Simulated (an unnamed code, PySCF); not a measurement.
Complex: FH2Sb (SMILES [F][SbH2]) (first 4 atoms) with FH2Sb (SMILES [F][SbH2]); geometry from B3LYP-D3(BJ)/def2-TZVP.
(charge 0, multiplicity 1):
```xyz
8

F      1.004    -0.029     0.913
Sb    -0.707    -0.009    -0.048
H     -1.148    -1.595     0.441
H      0.040    -0.657    -1.468
F     -1.003     0.127     2.833
Sb     0.674    -0.238     3.785
H      0.794    -1.855     3.221
H     -0.194    -0.790     5.178
```

Monomers are frozen at their geometry in the pair; levels with a basis set take the counterpoise correction.

Codes used: unnamed code (Gaussian orbitals); PySCF for the dispersion terms. Values without a source in brackets are computed. In def2 rows elements past Kr take small-core potentials, without spin–orbit coupling.

Problem. What is the computed interaction energy (revPBE-D3(BJ)/def2-TZVPPD)?

Solution. -24 kJ/mol

Problem. Estimate the interaction energy that PBE0-D3(BJ)/def2-TZVPPD returns for this input.

Solution. -32 kJ/mol

Problem. What is the computed interaction energy (wB97M-V/def2-TZVPPD)?

Solution. -36 kJ/mol

The unnamed code is an electronic-structure program.
